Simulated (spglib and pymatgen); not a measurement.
Space group Pmn2₁ (No. 31); a = 9.7549 Å, b = 6.4909 Å, c = 8.4955 Å, α = β = γ = 90.00°

| atom | site | symmetry | x | y | z |
|---|---|---|---|---|---|
| K | 4b | 1 | 0.2621 | 0.5452 | 0.1875 |
| Nd | 2a | m.. | 0.5000 | 0.0321 | 0.4527 |
| Nd | 2a | m.. | 0.0000 | 0.0369 | 0.4546 |
| C | 4b | 1 | 0.2505 | 0.0390 | 0.2615 |
| C | 2a | m.. | 0.5000 | 0.4739 | 0.4422 |
| C | 2a | m.. | 0.0000 | 0.5944 | 0.4566 |
| O | 2a | m.. | 0.0000 | 0.3977 | 0.4738 |
| O | 2a | m.. | 0.5000 | 0.3670 | 0.3134 |
| O | 2a | m.. | 0.0000 | 0.3292 | 0.9375 |
| O | 4b | 1 | 0.1333 | 0.0300 | 0.1942 |
| O | 4b | 1 | 0.1386 | 0.0362 | 0.7031 |
| O | 4b | 1 | 0.2550 | 0.1207 | 0.4009 |
| O | 4b | 1 | 0.1142 | 0.6961 | 0.4496 |
| O | 2a | m.. | 0.0000 | 0.6241 | 0.0756 |

Primitive lattice vectors (Å):
```
9.7549  0.0000  0.0000
0.0000  6.4909  0.0000
0.0000  0.0000  8.4955
```

Problem. Compute the reciprocal basis b1, b2, b3 (a_i·b_j = 2π δ_ij).

Solution. rows in 1/Å:
```
0.6441  0.0000  0.0000
0.0000  0.9680  0.0000
0.0000  0.0000  0.7396
```

Zone volume 0.4611 Å⁻³.

Problem. Reduce the Γ-centred 5×7×5 Monkhorst–Pack mesh by symmetry and time reversal: how many points are left?

Solution. 36 of 175.

Coordinates from mp-557940 of the Materials Project (computed, not measured). (spglib and pymatgen; tolerance 0.01 Å.)
